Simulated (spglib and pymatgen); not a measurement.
# Ho(AlCu)$_{6}$: one structure

Given:

```xyz
13
Lattice="-2.4870 4.2652 4.3389 2.4870 -4.2652 4.3389 2.4870 4.2652 -4.3389" Properties=species:S:1:pos:R:3 pbc="T T T"
Ho     0.0000     0.0000     0.0000
Al     0.0000     0.0000     3.0278
Al     0.0000     0.0000     5.6500
Al     0.0000     5.5798     0.0000
Al     0.0000     2.9507     0.0000
Al     0.0000     4.2652     2.5888
Al     2.4870     0.0000     1.7500
Cu    -1.2435     2.1326     2.1694
Cu     1.2435    -2.1326     2.1694
Cu     1.2435     2.1326     2.1694
Cu     1.2435     2.1326    -2.1694
Cu     2.4870     1.9647     0.0000
Cu     0.0000     2.3005     4.3389
```

### Question
What is the symmetry of this crystal? Give space group, standard cell and sites.

### Answer
Orthorhombic, point group mmm, Pearson symbol oI26; the primitive cell holds 13 atoms. Sites, in one of the equivalent choices of origin:

Space group Immm (No. 71); a = 4.974 Å, b = 8.530 Å, c = 8.678 Å, α = β = γ = 90.00°

| atom | site | symmetry | x | y | z |
|---|---|---|---|---|---|
| Ho | 2a | mmm | 0.0000 | 0.0000 | 0.0000 |
| Al | 4i | mm2 | 0.0000 | 0.0000 | 0.3489 |
| Al | 4g | m2m | 0.0000 | 0.3459 | 0.0000 |
| Al | 4j | mm2 | 0.5000 | 0.0000 | 0.2017 |
| Cu | 8k | -1 | 0.2500 | 0.2500 | 0.2500 |
| Cu | 4h | m2m | 0.5000 | 0.2303 | 0.0000 |

Coordinates from mp-1224046 of the Materials Project (computed, not measured). Worked out with spglib and pymatgen to 0.01 Å.
